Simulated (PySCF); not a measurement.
C$_{2}$H$_{3}$O$_{2}$, charge +1, singlet, geometry from GFN2-xTB, with bond 4-1 at 1.3 times its length. Base run: BLYP/6-311G** in PySCF.

Geometry (Å):
```xyz
7

C     -0.0440     0.6954     0.0094
C     -0.0646    -0.8300    -0.0279
O      0.9549     1.4062     0.0936
H     -1.3148     1.3567    -0.0598
O     -1.0946    -1.4173    -0.0939
H      0.9297    -1.3080     0.0123
H      1.8609     1.0000     0.1451
```
Charge +1, spin multiplicity 1.
All else is at PySCF's defaults.
Base energy -228.07832 Eh.

The base run was repeated with changes; each row names its change, and settings that it needs were set with it.

| change | ΔE vs base (µEh) | SCF cycles | outcome |
|---|---|---|---|
| base | 0.0 | 12 | converged |
| solver = newton; init_guess = 1e | 0.0 | - | converged |
| init_guess = atom | 0.0 | 12 | converged |
| diis = off; damp = 0.6 (with mf.diis_start_cycle = 200; with mf.max_cycle = 150) | 0.0 | 48 | converged |
| conv_tol = 1e-4 | 9.0 | 8 | converged |
| diis = off; damp = 0.3 (with mf.diis_start_cycle = 200; with mf.max_cycle = 150) | - | 150 | not converged |
| init_guess = mod_huckel | 0.0 | 15 | converged |
| level_shift = 0.3 (with mf.max_cycle = 100) | 0.0 | 19 | converged |
| level_shift = 0.5 (with mf.max_cycle = 100) | 0.0 | 25 | converged |
| DIIS = ADIIS | 0.0 | 24 | converged |
| conv_tol_grad = 1e-7 | 0.0 | 15 | converged |
| level_shift = 1.0 (with mf.max_cycle = 100) | 0.0 | 42 | converged |
| level_shift = 0.1 (with mf.max_cycle = 100) | 0.0 | 13 | converged |
